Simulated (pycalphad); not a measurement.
An equivalent pycalphad script:

```python
from pycalphad import Database, equilibrium, calculate, variables as v
import numpy as np
db = Database('COST507.tdb')
comps = ['AL', 'MG', 'MN', 'VA']
phases = ['AL11MN4', 'AL12MN', 'AL4MN', 'AL6MN', 'AL8MN5_D810', 'ALMGMN_T', 'ALMG_BETA', 'ALMG_EPS', 'ALMG_GAMMA', 'BCC_A2', 'CBCC_A12', 'CUB_A13', 'FCC_A1', 'HCP_A3', 'LIQUID']
eq = equilibrium(db, comps, phases, {v.X('MG'): 0.0178, v.X('MN'): 0.0056, v.T: np.arange(1650, 349, -50), v.P: 101325, v.N: 1}, output=['HM', 'SM'])
```

Source of the numbers: pycalphad with the COST 507 light-alloy database (1999); pressure 1 atm. No gas phase is included, though pure Mg would boil below 1377 °C. The database dates from 1999; later assessments differ in places, in temperatures and in the compounds included. Amounts are mole fractions of atoms. Kinetics are ignored, which matters at the lower temperatures.

Results at three of the temperatures:

```
T = 1250.00 K, P = 101325 Pa, N = 1 mol of atoms
G = -63601 J/mol, H = 38372 J/mol, S = 81.58 J/(mol K)  (SER reference)
chemical potentials (J/mol): Al -62254, Mg -109805, Mn -151625
phase             fraction      x(Al)      x(Mg)      x(Mn)
LIQUID              1.0000     0.9766     0.0178     0.0056
```

```
T = 950.00 K, P = 101325 Pa, N = 1 mol of atoms
G = -40378 J/mol, H = 28820 J/mol, S = 72.84 J/(mol K)  (SER reference)
chemical potentials (J/mol): Al -39230, Mg -77639, Mn -122219
phase             fraction      x(Al)      x(Mg)      x(Mn)
LIQUID              1.0000     0.9766     0.0178     0.0056
```

```
T = 500.00 K, P = 101325 Pa, N = 1 mol of atoms
G = -16417 J/mol, H = 4658 J/mol, S = 42.15 J/(mol K)  (SER reference)
chemical potentials (J/mol): Al -15655, Mg -27209, Mn -114995
phase             fraction      x(Al)      x(Mg)      x(Mn)
FCC_A1              0.9272     0.9808     0.0192   2.34e-06
AL12MN              0.0728     0.9231       none     0.0769
```

Changes of the phase set, refined by bisection:

```
T (°C)             phases above                 phases below
------  -----------------------  ---------------------------
650.6                    LIQUID              FCC_A1 + LIQUID
638.6           FCC_A1 + LIQUID      AL6MN + FCC_A1 + LIQUID
632.8   AL6MN + FCC_A1 + LIQUID               AL6MN + FCC_A1
253.8            AL6MN + FCC_A1      AL12MN + AL6MN + FCC_A1
246.6   AL12MN + AL6MN + FCC_A1              AL12MN + FCC_A1
125.6           AL12MN + FCC_A1  AL12MN + ALMG_BETA + FCC_A1
```

Database names, with the compositions (at.%) that they take in these runs: AL6MN: Al 86 Mn 14; AL12MN: Al 92 Mn 8; ALMG_BETA: Al 61 Mg 39. FCC_A1 is fcc. An entry "none" or "no" means that the model of the phase leaves that element out.
